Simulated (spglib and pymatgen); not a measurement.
**In2Si2O7: a form to analyse**

An unreduced description of a crystal follows.

```
In2Si2O7
1.0
    5.58277    -3.39741     1.51735
    2.62631    -2.95748     6.07767
   -2.45305    -4.25051     4.57469
In O Si
2 7 2
Cartesian
  6.19924  -5.23463   5.93944
  1.25287  -5.75974   7.82135
  5.58499  -5.98364   7.82969
 -1.60501  -4.44500   5.37023
  4.36900  -4.74513   4.97923
  2.53775  -2.80994   4.50692
  1.86713  -5.01073   5.93110
  3.08311  -6.24924   8.78156
  4.91436  -8.18443   9.25387
  4.39962  -7.04085   8.22003
  3.05250  -3.95352   5.54075
```

Question: Determine the space group and list the independent atoms.

Answer: Monoclinic, point group 2/m, Pearson symbol mS22; the primitive cell holds 11 atoms. Sites, in one of the equivalent choices of origin:

Space group C2/m (No. 12); a = 6.654 Å, b = 8.640 Å, c = 4.717 Å, α = γ = 90.00°, β = 102.83°

```tsv
atom	site	symmetry	x	y	z
In	4g	2	0.0000	0.3078	0.0000
Si	4i	m	0.2200	0.0000	0.4104
O	8j	1	0.2345	0.1557	0.2187
O	2c	2/m	0.5000	0.5000	0.5000
O	4i	m	0.1103	0.5000	0.2831
```

Structure: Materials Project mp-2874, relaxed with DFT. Analysis: spglib and pymatgen, 0.01 Å.
